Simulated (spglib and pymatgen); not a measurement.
```cif
data_B6Bi2Cd8O20
_chemical_formula_sum 'Cd8 B6 Bi2 O20'
_space_group_name_H-M_alt 'Cm'
_space_group_IT_number 8
_space_group_name_Hall 'C -2y'
_cell_length_a 8.12876
_cell_length_b 16.04069
_cell_length_c 3.56694
_cell_angle_alpha 90.000
_cell_angle_beta 100.288
_cell_angle_gamma 90.000
loop_
_atom_site_label
_atom_site_type_symbol
_atom_site_symmetry_multiplicity
_atom_site_Wyckoff_symbol
_atom_site_fract_x
_atom_site_fract_y
_atom_site_fract_z
_atom_site_occupancy
Cd1 Cd 4 b 0.41660 0.38490 0.16740 1
Cd2 Cd 4 b 0.29340 0.17840 0.84980 1
B1 B 4 b 0.11260 0.30060 0.41780 1
B2 B 2 a 0.17910 0.00000 0.78780 1
Bi1 Bi 2 a 0.06050 0.50000 0.50020 1
O1 O 4 b 0.47340 0.14710 0.41510 1
O2 O 4 b 0.09680 0.22710 0.21540 1
O3 O 4 b 0.26810 0.32400 0.61400 1
O4 O 4 b 0.09510 0.07550 0.73480 1
O5 O 2 a 0.35160 0.00000 0.89790 1
O6 O 2 a 0.24520 0.50000 0.07850 1
```

### Question
List the strongest reflections for Fe Kα radiation (λ = 1.93735 Å).

### Answer
Simulated powder pattern, Fe Kα, λ = 1.93735 Å (kinematic, ideal powder, no thermal factors, no anomalous dispersion; the 30 strongest lines at most, above 1 %, up to 2θ = 90°):

| 2θ (°) | I/Imax (%) | hkl |
|---|---|---|
| 15.56 | 25 | (110) |
| 25.17 | 94 | (130) |
| 31.41 | 64 | (220) |
| 35.07 | 27 | (021) |
| 37.97 | 89 | (150) |
| 38.08 | 100 | (111) |
| 38.92 | 91 | (-2 0 1) |
| 39.06 | 38 | (-1 3 1) |
| 40.01 | 55 | (240) |
| 41.51 | 18 | (-2 2 1) |
| 42.49 | 22 | (060) |
| 43.03 | 29 | (041) |
| 43.22 | 37 | (310) |
| 48.71 | 24 | (-1 5 1) |
| 49.20 | 13 | (221) |
| 54.19 | 13 | (061) |
| 55.54 | 25 | (241) |
| 58.97 | 14 | (-2 6 1) |
| 61.78 | 36 | (-3 5 1) |
| 63.49 | 26 | (331) |
| 63.60 | 15 | (-4 2 1) |
| 65.17 | 19 | (261) |
| 65.43 | 17 | (280) |
| 65.55 | 13 | (440) |
| 66.32 | 28 | (-1 1 2) |
| 67.61 | 15 | (081) |
| 69.08 | 11 | (-4 4 1) |
| 74.45 | 15 | (460) |
| 75.65 | 13 | (132) |
| 78.41 | 11 | (530) |

Structure: Materials Project mp-1189868, relaxed with DFT. Analysis: spglib and pymatgen, 0.01 Å.
